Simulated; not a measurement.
Consider the energy of the reaction as written. Reaction: 2 Eu (bcc) + O2 (gas) → cell A. Negative: the products are lower in energy.

Cell A: a sheet of composition Eu2O2, 4 atoms, square cell of 3.49 Å (12.2 Å²), symmetry P4/nmm within 0.02 Å, 2.6 Å thick under 16 Å of vacuum, in-plane vectors relaxed; planes from bottom to top: EuO × 2; a model cell; partly filled levels (a metallic host or states in the gap) with PBE; spin state with PBE: parallel moments, net moment 13.9 μB a cell, k-point mesh 10×10×1.
```yaml
crystal:
  lattice:
    - [3.48895, 0.00000, 0.00000]
    - [0.00000, 3.48895, 0.00000]
    - [0.00000, 0.00000, 18.57000]
  atoms:
    - { symbol: Eu, position: [0.00000, 0.00000, 0.42935] }
    - { symbol: O, position: [0.50000, 0.50000, 0.44232] }
    - { symbol: O, position: [0.00000, 0.00000, 0.55768] }
    - { symbol: Eu, position: [0.50000, 0.50000, 0.57065] }
```

Reference: Eu (bcc, Im-3m), 1 atom in the cell; spin state with PBE: net moment 7.3 μB a cell, k-point mesh 20×20×20 on the run's own vectors. Conventional cell: a = b = c = 4.389 Å, α = β = γ = 90.00°.

Reference: an isolated O2 molecule (triplet) in a box of 11 × 11 × 13 Å.

All numbers come from an electronic-structure code, plane waves with PAW, the program's default PAW set, cutoff 420 eV, 500 eV for r2SCAN. The structures are at rest with PBE; other levels are single points on them. Neutral cells; Fermi-Dirac smearing of at most 0.10 eV in the solids, energies taken to zero width. The lattices are those relaxed with PBE, so at other levels the solids can be strained, which adds to the spread. A dispersion term (D3(BJ), or D4 for r2SCAN) was computed beside these levels and is taken off wherever the name lacks it. Static lattices, no vibrational contributions. The runs are scalar-relativistic, without spin-orbit coupling. Runs with 4f elements can settle in higher electronic states, so these values are less sure. Spin states are those reached from the starting moments, not proven ground states. Cell A has symmetry P4/nmm within 0.02 Å and got no random move, so less symmetric positions, which may lie lower, weren't tried.

### Question
Give the value at the level PBE.

### Answer
-10.48 eV, for 2 Eu (bcc) + O2 (gas) → cell A.

### Question
List the value at the remaining levels and say how far they part.

### Answer
```json
[
 {"Method": "r2SCAN", "value (eV)": "-11.39", "less PBE": "-0.91"}
]
```

The levels shown span 0.91 eV, from r2SCAN (-11.39) to PBE (-10.48).
